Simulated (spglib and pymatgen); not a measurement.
# BaH₂I₂O₇ structure problem

Space group C2/c (No. 15); a = 13.502 Å, b = 8.221 Å, c = 9.151 Å, α = γ = 90.00°, β = 131.61°

| atom | site | symmetry | x | y | z |
|---|---|---|---|---|---|
| Ba | 4e | 2 | 0.0000 | 0.1407 | 0.2500 |
| H | 8f | 1 | 0.4679 | 0.2405 | 0.1377 |
| I | 8f | 1 | 0.3152 | 0.0312 | 0.3069 |
| O | 4e | 2 | 0.0000 | 0.1908 | 0.7500 |
| O | 8f | 1 | 0.1842 | 0.5916 | 0.0001 |
| O | 8f | 1 | 0.0851 | 0.3430 | 0.0867 |
| O | 8f | 1 | 0.1485 | 0.0516 | 0.6341 |

Which reflections appear in the electron diffraction pattern down [210]?

one of each Friedel pair, out to 0.68 1/Å (kinematic intensities, thin crystal, no double diffraction; above 0.5 % of the strongest):

```tsv
hkl	g (1/Å)	d (Å)	I (%)
002	0.292	3.421	100
2 -4 -1	0.509	1.965	18
2 -4 0	0.525	1.904	25
2 -4 -2	0.533	1.875	40
2 -4 1	0.579	1.726	0.6
004	0.585	1.711	9.3
2 -4 -3	0.594	1.683	8.1
2 -4 2	0.662	1.510	8.1
2 -4 -4	0.681	1.468	19
```

Structure: Materials Project mp-24510, relaxed with DFT. Worked out with spglib and pymatgen to 0.01 Å.
